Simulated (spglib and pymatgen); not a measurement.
InAg3(PO4)2: one structure

```
InAg3(PO4)2
1.0
    4.42030    -2.80498     0.00000
    4.42030     2.80498     0.00000
   -0.54516     0.00000     7.43729
In Ag P O
1 3 2 8
Direct
  0.00000   0.00000   0.00000
  0.33166   0.33166   0.32069
  0.66834   0.66834   0.67931
  0.00000   0.00000   0.50000
  0.66131   0.66131   0.20950
  0.33869   0.33869   0.79050
  0.24406   0.24406   0.60709
  0.75594   0.75594   0.39291
  0.76264   0.76264   0.05042
  0.23736   0.23736   0.94958
  0.22072   0.67026   0.79662
  0.77928   0.32974   0.20338
  0.32974   0.77928   0.20338
  0.67026   0.22072   0.79662
```

Question: Determine the space group and list the independent atoms.

Answer: Monoclinic, point group 2/m, Pearson symbol mS28; the primitive cell holds 14 atoms. Sites, in one of the equivalent choices of origin:

Space group C2/m (No. 12); a = 8.8406 Å, b = 5.6100 Å, c = 7.4572 Å, α = γ = 90.00°, β = 94.19°

```
atom  site  symmetry       x       y       z
----  ----  --------  ------  ------  ------
In      2a       2/m  0.0000  0.0000  0.0000
Ag      4i         m  0.3317  0.0000  0.3207
Ag      2c       2/m  0.5000  0.5000  0.5000
P       4i         m  0.1613  0.5000  0.2095
O       4i         m  0.2441  0.0000  0.6071
O       4i         m  0.2626  0.5000  0.0504
O       8j         1  0.0545  0.2752  0.2034
```

Coordinates from mp-555746 of the Materials Project (computed, not measured). Analysis: spglib and pymatgen, 0.01 Å.
